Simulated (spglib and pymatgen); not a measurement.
This cell was written in a non-standard basis with a shifted origin.

```cif
data_S12Sn4Sr4
_chemical_formula_sum 'S12 Sn4 Sr4'
_space_group_name_H-M_alt 'P 1'
_space_group_IT_number 1
_cell_length_a 8.30673
_cell_length_b 9.17381
_cell_length_c 16.90936
_cell_angle_alpha 122.856
_cell_angle_beta 60.577
_cell_angle_gamma 154.889
loop_
_space_group_symop_operation_xyz
  'x, y, z'
loop_
_atom_site_label
_atom_site_type_symbol
_atom_site_fract_x
_atom_site_fract_y
_atom_site_fract_z
_atom_site_occupancy
S1 S 0.42308 0.40554 0.41091 1
S2 S 0.27771 0.68660 0.69197 1
S3 S 0.04856 0.29680 0.30217 1
S4 S 0.87385 0.68660 0.19197 1
S5 S 0.54856 0.00546 0.01083 1
S6 S 0.72848 0.40554 0.91091 1
S7 S 0.92308 0.89672 0.90209 1
S8 S 0.10300 0.29680 0.80217 1
S9 S 0.60300 0.00546 0.51083 1
S10 S 0.22848 0.89672 0.40209 1
S11 S 0.77771 0.61566 0.62103 1
S12 S 0.37385 0.61566 0.12103 1
Sn1 Sn 0.74794 0.84293 0.34830 1
Sn2 Sn 0.90362 0.45933 0.46470 1
Sn3 Sn 0.24794 0.45933 0.96470 1
Sn4 Sn 0.40362 0.84293 0.84830 1
Sr1 Sr 0.99723 0.07748 0.58285 1
Sr2 Sr 0.65433 0.22478 0.23015 1
Sr3 Sr 0.49723 0.22478 0.73015 1
Sr4 Sr 0.15433 0.07748 0.08285 1
```

**Question.** What is the symmetry of this crystal? Give space group, standard cell and sites.

**Answer.** Orthorhombic, point group mmm, Pearson symbol oP20; the primitive cell holds 20 atoms. Sites, in one of the equivalent choices of origin:

Space group Pnma (No. 62); a = 8.3067 Å, b = 3.8932 Å, c = 14.2045 Å, α = β = γ = 90.00°

```tsv
atom	site	symmetry	x	y	z
Sr	4c	.m.	0.0786	0.7500	0.1764
Sn	4c	.m.	0.1722	0.2500	0.4418
S	4c	.m.	0.0272	0.2500	0.6043
S	4c	.m.	0.1527	0.2500	0.0044
S	4c	.m.	0.2981	0.2500	0.2855
```

Structure: Materials Project mp-1205419, relaxed with DFT. By spglib and pymatgen, symprec 0.01 Å.
